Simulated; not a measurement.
This cell was written in a non-standard basis with a shifted origin.

```cif
data_Ge2Rh4
_chemical_formula_sum 'Ge2 Rh4'
_space_group_name_H-M_alt 'P 1'
_space_group_IT_number 1
_cell_length_a 3.81094
_cell_length_b 6.20310
_cell_length_c 8.21736
_cell_angle_alpha 40.985
_cell_angle_beta 117.630
_cell_angle_gamma 90.000
loop_
_space_group_symop_operation_xyz
  'x, y, z'
loop_
_atom_site_label
_atom_site_type_symbol
_atom_site_fract_x
_atom_site_fract_y
_atom_site_fract_z
_atom_site_occupancy
Ge1 Ge 0.85221 0.09903 0.66919 1
Ge2 Ge 0.85221 0.12677 0.16919 1
Rh1 Rh 0.35221 0.36290 0.66919 1
Rh2 Rh 0.85221 0.51171 0.16919 1
Rh3 Rh 0.85221 0.71408 0.66919 1
Rh4 Rh 0.35221 0.86290 0.16919 1
```

Problem. Determine the space group and list the independent atoms.

Solution. Tetragonal, point group 4/mmm, Pearson symbol tP6; the primitive cell holds 6 atoms. Sites, in one of the equivalent choices of origin:

Space group P4/nmm, origin choice 1 (No. 129); a = b = 3.8109 Å, c = 6.2031 Å, α = β = γ = 90.00°

| atom | site | symmetry | x | y | z |
|---|---|---|---|---|---|
| Rh | 2a | -4m2 | 0.0000 | 0.0000 | 0.0000 |
| Rh | 2c | 4mm | 0.5000 | 0.0000 | 0.3512 |
| Ge | 2c | 4mm | 0.0000 | 0.5000 | 0.2639 |

Cell and atoms are relaxed ones (PBE, not spin-polarised, no dispersion term). The cell is a decorated prototype, which may or may not be a known phase. By spglib and pymatgen, symprec 0.01 Å.
